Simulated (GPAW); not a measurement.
## 1 ML Fe on Au(111), fcc site, 3 substrate layers: which magnetic order is lowest

Aim: find out whether 1 ML Fe on Au(111), fcc site, 3 substrate layers carries moments, and which collinear order costs least.

Program: GPAW 26.7.0. Level of theory: PBE; plane waves with GPAW's PAW setups, scalar-relativistic. Results are calculated unless marked as measured.

## (1) The starting structure

The cell holds 4 atoms: 3 Au and 1 Fe. Its edges and angles: a = 2.878 Å, b = 2.878 Å, c = 20.827 Å, α = 90.0°, β = 90.0°, γ = 120.0°. pseudomorphic film on the substrate's lattice, hard-sphere layer spacings, unrelaxed, 14 A of vacuum. Vacuum lies along c.

Structure file:

```
Au Fe
1.0
     2.87792    0.00000    0.00000
    -1.43896    2.49236    0.00000
     0.00000    0.00000   20.82650
Au Fe
3 1
Cartesian
  0.0000 0.0000 7.0000
  1.4390 0.8308 9.3498
  0.0000 1.6616 11.6996
  0.0000 0.0000 13.8265
```

## (2) Run 1 (ferro +)

Parallel moments need no larger cell; this start tests for a ferromagnetic state only.

Input file order1.py:

```python
import json
import numpy as np
from ase import Atoms
from ase.parallel import paropen, parprint
from gpaw import GPAW

atoms = Atoms(['Au', 'Au', 'Au', 'Fe'],
    cell=[[2.877925, 0.0, 0.0],
         [-1.438962, 2.492356, 0.0],
         [0.0, 0.0, 20.826502]],
    scaled_positions=[[0.0, 0.0, 0.33611],
         [0.666667, 0.333333, 0.448938],
         [0.333333, 0.666667, 0.561766],
         [0.0, 0.0, 0.66389]],
    pbc=True,
    magmoms=[0.0, 0.0, 0.0, 2.8])
atoms.calc = GPAW(mode={'name': 'pw', 'ecut': 500},
    xc='PBE',
    kpts={'size': (14, 14, 1), 'gamma': True},
    occupations={'name': 'fermi-dirac', 'width': 0.05},
    convergence={'density': 1e-05, 'energy': 1e-05},
    maxiter=250,
    symmetry={'tolerance': 1e-4},
    txt='order1.txt')
e = atoms.get_potential_energy(force_consistent=True)
res = {'free_energy': e, 'energy_sigma0': atoms.get_potential_energy(), 'fermi_energy': atoms.calc.get_fermi_level()}
res['moments'] = atoms.get_magnetic_moments().tolist()
res['total'] = atoms.get_magnetic_moment()
parprint('site moments (muB):', np.round(res['moments'], 3))
parprint(f"total moment: {res['total']:.3f} muB")
parprint(f'free energy: {e:.6f} eV')
atoms.calc.write('order1.gpw')
with paropen('results.json', 'w') as f:
    json.dump(res, f)
```

Run with:

```
$ OMP_NUM_THREADS=1 mpirun -n 4 gpaw python order1.py > order1.log
```

Numbers of over 12 decimals in the logs are rounded to 6 here.

Log:

```text
site moments (muB): [1.000e-03 6.000e-03 4.800e-02 2.994e+00]
total moment: 3.122 muB
free energy: -16.702115 eV

--- order1.txt ---
Input parameters:
  mode=PW(ecut=500),
  convergence={'density': 1e-05, 'energy': 1e-05},
  kpts=MonkhorstPack(size=(14, 14, 1), gamma=True),
  maxiter=250,
  occupations=Occupations(name='fermi-dirac', width=0.05),
  symmetry=Symmetry(tolerance=0.0001),
  xc=XC(name='PBE')

Diagonalizing LCAO Hamiltonian
Converting LCAO to pw mode

       Fe

        Au

           Au

       Au

Atoms  # Å, Bohr magnetons
|   | symbol |         x |        y |         z |    initial magnetic moments |
|---|--------|-----------|----------|-----------|-----------------------------|
| 0 |     Au |  0.000000 | 0.000000 |  6.999996 | ( 0.0000,  0.0000,  0.0000) |
| 1 |     Au |  1.438964 | 0.830785 |  9.349808 | ( 0.0000,  0.0000,  0.0000) |
| 2 |     Au | -0.000001 | 1.661571 | 11.699621 | ( 0.0000,  0.0000,  0.0000) |
| 3 |     Fe |  0.000000 | 0.000000 | 13.826506 | ( 0.0000,  0.0000,  2.8000) |

Unit cell  # Å
| periodic |         x |        y |         z |   lengths |     angles |
|----------|-----------|----------|-----------|-----------|------------|
|      yes |  2.877925 | 0.000000 |  0.000000 |  2.877925 |  90.000000 |
|      yes | -1.438962 | 2.492356 |  0.000000 |  2.877925 |  90.000000 |
|      yes |  0.000000 | 0.000000 | 20.826502 | 20.826502 | 119.999993 |

Number of symmetries: 6

BZ-sampling:
  Number of BZ points: 196
  Number of IBZ points: 24

  Monkhorst-Pack size: [14, 14, 1]
  Monkhorst-Pack shift: [0.035714, 0.035714, 0.0]

K-points  # in reciprocal-cell coordinates
|     |                                coordinates |     weight |
|-----|--------------------------------------------|------------|
|   0 | (  0.00000000,   0.00000000,   0.00000000) | 0.00510204 |
|   1 | (  0.07142857,   0.00000000,   0.00000000) | 0.03061224 |
|   2 | (  0.14285714,  -0.07142857,   0.00000000) | 0.03061224 |
|   3 | (  0.14285714,   0.00000000,   0.00000000) | 0.03061224 |
|   4 | (  0.21428571,  -0.07142857,   0.00000000) | 0.06122449 |
|   5 | (  0.21428571,   0.00000000,   0.00000000) | 0.03061224 |
|   6 | (  0.28571429,  -0.14285714,   0.00000000) | 0.03061224 |
|   7 | (  0.28571429,  -0.07142857,   0.00000000) | 0.06122449 |
|   8 | (  0.28571429,   0.00000000,   0.00000000) | 0.03061224 |
|   9 | (  0.35714286,  -0.14285714,   0.00000000) | 0.06122449 |
| ... |                                            |            |
|  23 | (  0.50000000,   0.50000000,   0.00000000) | 0.01530612 |

Plane wave coefficients: 3824
Cutoff: 500.0 eV

Spin-components: 2 (collinear spins)
Bands:           31
Projectors:      24
Spin-degeneracy: 1
Datatype:        complex128

Parallelization:
  kpt:    4
  domain: 1
  band:   1

Density:
  Valence electrons: 41.0
  Components: 2
  Grid points: [ 15  15 108]
  Charge: 0.0  # |e|

Potential:
  Grid points: [ 15  15 108]

species:
  Au:
    name:    Gold
    Z:       79.0
    valence: 11
    core:    68
    charge:  0.0  # [|e|]
    compensation charges:
      type: gauss
      rc: 0.42  # [Å]
      lmax: 2
    cutoffs:
      filter: 2.33  # [Å]
      core: 2.81  # [Å]
    projectors
    | kind |    occ | energy [eV] | rcut [Å] |
    |------|--------|-------------|----------|
    |   6s |  1.000 |      -5.728 |    1.323 |
    |   6p |  0.000 |      -0.775 |    1.323 |
    |   5d | 10.000 |      -6.891 |    1.323 |
    |    s |        |      21.484 |    1.323 |
    |    p |        |      26.436 |    1.323 |
    |    d |        |      20.321 |    1.323 |

    Using partial waves for Au as LCAO basis

  Fe:
    name:    Iron
    Z:       26.0
    valence: 8
    core:    18
    charge:  0.0  # [|e|]
    compensation charges:
      type: gauss
      rc: 0.33  # [Å]
      lmax: 2
    cutoffs:
      filter: 2.06  # [Å]
      core: 2.67  # [Å]
    projectors
    | kind |    occ | energy [eV] | rcut [Å] |
    |------|--------|-------------|----------|
    |   4s |  2.000 |      -5.291 |    1.164 |
    |   4p |  0.000 |      -1.326 |    1.058 |
    |   3d |  6.000 |      -7.505 |    1.058 |
    |    s |        |      21.920 |    1.164 |
    |    p |        |      25.885 |    1.058 |
    |    d |        |      19.706 |    1.058 |

    Using partial waves for Fe as LCAO basis

Reference energy: -1584414.267928  # eV

eigensolver:
  PPCG
  Converge bands: occupied
  niter=2

density mixing:
  MSR1-Mixer
  Pratt-step length: 0.05
  Maximum mixing coefficient: 0.75
  Old densities: 10
  SVD Regularization: 0.005
  Good broyden scale: 1.0
  Trust region scale: 1.0
  Backstep threshold: 4.0
  History deletion threshold: 6.0
  Fourier metric: weight=20.0, sigma=0.015

occupation numbers:
  Fermi-Dirac:
    width: 0.0500  # eV

poisson solver:
  ecut: 4000.0  # eV

xc functional:
  name: PBE with 2 nearest neighbor stencil

convergence criteria:
- Maximum integral of absolute [dens]ity change: 1e-05 electrons / valence electron
- Maximum [total energy] change in last 3 cyles: 1e-05 eV / valence electron
- Maximum integral of absolute [eigenst]ate change: 4e-08 eV^2 / valence electron
maximum number of iterations: 250

SCF iterations
|iter     |      energy | eigst |  dens |  magmom |
|---------|-------------|-------|-------|---------|
|iter:   1|       0s |  -24.244569 | -0.06 |       |  +2.8017|
|iter:   2|       2s |  -40.838854 | -0.30 | -0.57 |  +2.6736|
|iter:   3|       4s |  -17.603567 | -0.65 | -0.49 |  +2.6888|
|iter:   4|       6s |  -17.271924 | -2.16 | -1.06 |  +2.7107|
|iter:   5|       9s |  -16.990582 | -2.10 | -1.09 |  +2.7184|
|iter:   6|      11s |  -16.730490 | -2.18 | -1.20 |  +2.7487|
|iter:   7|      13s |  -16.660076 | -2.24 | -1.34 |  +2.8068|
|iter:   8|      16s |  -16.650774 | -2.74 | -1.52 |  +2.8672|
|iter:   9|      18s |  -16.667061 | -3.18 | -1.70 |  +2.9105|
|iter:  10|      20s |  -16.681297 | -3.09 | -1.80 |  +2.9255|
|iter:  11|      23s |  -16.682656 | -3.93 | -1.93 |  +2.9276|
|iter:  12|      25s |  -16.707642 | -3.17 | -1.99 |  +2.9658|
|iter:  13|      27s |  -16.693354 | -3.17 | -1.98 |  +3.0195|
|iter:  14|      30s |  -16.694253 | -3.53 | -2.15 |  +3.0683|
|iter:  15|      32s |  -16.694790 | -3.66 | -2.27 |  +3.1053|
|iter:  16|      34s |  -16.693499 | -3.85 | -2.49 |  +3.1096|
|iter:  17|      37s |  -16.692448 | -4.60 | -2.77 |  +3.1215|
|iter:  18|      39s |  -16.692439 | -5.74 | -3.51 |  +3.1206|
|iter:  19|      41s |  -16.692428c| -6.38 | -3.73 |  +3.1218|
|iter:  20|      44s |  -16.692427c| -7.34 | -4.23 |  +3.1218|
|iter:  21|      46s |  -16.692428c| -7.87c| -4.47 |  +3.1220|
|iter:  22|      48s |  -16.692428c| -8.21c| -4.89 |  +3.1219|
|iter:  23|      49s |  -16.692429c| -8.80c| -5.46c|  +3.1219|

Converged in 23 steps
Energy contributions relative to reference atoms: (reference = -1584414.267928)

Energy contributions:
  Kinetic:         -10.423410
  Coulomb:           7.634729
  Zero:              0.482529
  External:          0.000000
  Xc:              -14.376591
  Entropy:          -0.019372
  Spinorbit:         0.000000
  ----------------------------
  Free energy:     -16.702115
  Extrapolated:    -16.692429

dipole moment: (-8.410383, -14.550222, 0.052980)  # |e|*Ang

Total magnetic moment: (0.000000, 0.000000, 3.121909)

Local magnetic moments
|        x |        y |        z |
|----------|----------|----------|
| 0.000000 | 0.000000 | 0.000927 |  # Au   0
| 0.000000 | 0.000000 | 0.005651 |  # Au   1
| 0.000000 | 0.000000 | 0.047563 |  # Au   2
| 0.000000 | 0.000000 | 2.993719 |  # Fe   3

Fermi level: 1.552
Eigenvalues  # (at kpt = [0.000, 0.000, 0.000])
| band index |      eig [eV] | occ [0-1] |      eig [eV] | occ [0-1] |
|------------|---------------|-----------|---------------|-----------|
|          0 |        -7.909 |     1.000 |        -7.893 |     1.000 |
|        ... |               |           |               |           |
|         14 |        -1.583 |     1.000 |        -1.338 |     1.000 |
|         15 |        -1.410 |     1.000 |        -1.338 |     1.000 |
|         16 |        -1.410 |     1.000 |        -0.609 |     1.000 |
|         17 |        -0.835 |     1.000 |        -0.609 |     1.000 |
|         18 |        -0.835 |     1.000 |         0.089 |     1.000 |
|         19 |        -0.670 |     1.000 |         1.419 |     0.934 |
|         20 |        -0.670 |     1.000 |         1.828 |     0.004 |
|         21 |        -0.320 |     1.000 |         1.856 |     0.002 |
|         22 |        -0.320 |     1.000 |         1.857 |     0.002 |
|         23 |         0.328 |     1.000 |         2.530 |     0.000 |
|         24 |         1.601 |     0.273 |         2.530 |     0.000 |
|         25 |         5.765 |     0.000 |         5.941 |     0.000 |
|         26 |         6.111 |     0.000 |         6.156 |     0.000 |
|         27 |         7.604 |     0.000 |         7.677 |     0.000 |
|         28 |         7.866 |     0.000 |         8.022 |     0.000 |
|         29 |        10.266 |     0.000 |        10.324 |     0.000 |
|         30 |        10.910 |     0.000 |        11.086 |     0.000 |

No gap
No difference between direct/indirect transitions
```

Elapsed: 55 s, on 4 MPI ranks of Arm Neoverse V1, shared host; peak memory 0.95 GiB.

Spin moment in the augmentation sphere by atom:

```csv
atom,spin moment in the augmentation sphere (μB)
Au1,0.00
Au2,0.01
Au3,0.05
Fe4,2.99
```

Read from the output:

| Property | Result |
| --- | --- |
| magnetization | 3.122 μB |
| final state | ferromagnetic |

After 23 cycles the largest moment stands at 2.99 μB.

(Part 1 of 2 ends here.)

[Logs and program files are shortened in this print: banners, set-up blocks, solver, clock and traceback lines can be left out without a mark of their own.]

[Logs are printed without paths, hosts, clocks, repeated set-up lines and the standing remarks that a program may print on its own settings, such as how far it seeks lower states.]

[Hosts, paths, dates, database ids (printed as entryN), source tags and the programs' standing remarks are cut or masked in the printed files.]

[Where a cell is said to come from a database of computed structures, the database is the Materials Project.]
